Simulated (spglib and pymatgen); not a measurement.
Simulated powder pattern, Fe Kα, λ = 1.93735 Å (kinematic, ideal powder, no thermal factors, no anomalous dispersion; the 14 strongest lines at most, above 1 %, up to 2θ = 90°):

```
2θ (°)  I/Imax (%)
------  ----------
18.69           32
23.32           20
29.45           28
33.60           24
37.80           59
37.90           70
38.38           21
41.30           43
43.20          100
51.13           32
55.71           33
59.59           21
61.06           35
68.82           23
```

To which candidate does the pattern belong?
(A) CaH4SO6, C2/c (No. 15), a = 5.6843 Å, b = 15.5629 Å, c = 6.3868 Å, α = γ = 90.00°, β = 113.97°
(B) CaBHO3, P2₁/c (No. 14), a = 3.5982 Å, b = 9.5859 Å, c = 8.1817 Å, α = γ = 90.00°, β = 111.33°
(C) CaH4SeO6, C2/c (No. 15), a = 6.6889 Å, b = 15.5592 Å, c = 5.8799 Å, α = γ = 90.00°, β = 116.30°
(D) Sr2B5H2O11, C2 (No. 5), a = 10.2766 Å, b = 8.1581 Å, c = 6.4088 Å, α = γ = 90.00°, β = 127.45°

B, CaBHO3, P2₁/c (No. 14), a = 3.5982 Å, b = 9.5859 Å, c = 8.1817 Å, α = γ = 90.00°, β = 111.33°

Other candidates: Sr2B5H2O11, DFT-relaxed, Materials Project mp-699248; CaH4SO6, DFT-relaxed, Materials Project mp-753183; CaH4SeO6, DFT-relaxed, Materials Project mp-24534.

The structure is the DFT-relaxed one (GGA, GGA+U or r2SCAN) of Materials Project entry mp-1192226. (spglib and pymatgen; tolerance 0.01 Å.)
